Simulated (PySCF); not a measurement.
Gas-phase reaction: F₂ + 4 SnCl₃ → 3 SnCl₄ + SnF₂

Energies from PySCF (xtb for GFN2), thermal terms from the rigid-rotor harmonic-oscillator model, ideal gas at 1 bar. † marks an energy on the PBE0/def2-TZVP geometry and frequencies; other levels use their own. CCSD(T) freezes the core. Open shells (unrestricted): SnCl₃ (multiplicity 2); the rest are closed-shell singlets. GFN2 has no spin-polarisation term. Sn: scalar-relativistic def2 core potential, no spin-orbit coupling. SnCl₃: computed as isolated molecules; such fragments, hydroxides, amides, oligomers or adducts are transient or little studied in the gas. CCSD(T) isn't extrapolated to the basis-set limit.

GFN2-xTB gives ΔH°(298 K) = -514 kJ.

Task: What do ωB97M-V/def2-TZVP†, LDA/def2-TZVP†, CCSD(T)/def2-SVP† give?

Result: ωB97M-V/def2-TZVP†: -931 kJ; LDA/def2-TZVP†: -893 kJ; CCSD(T)/def2-SVP†: -915 kJ. For scale, ΔH°(298 K) is -514 kJ at this level, -931 kJ at ωB97M-V/def2-TZVP†, and runs from -1007 to -514 kJ over the 17 levels computed († marks an energy on the PBE0/def2-TZVP geometry).
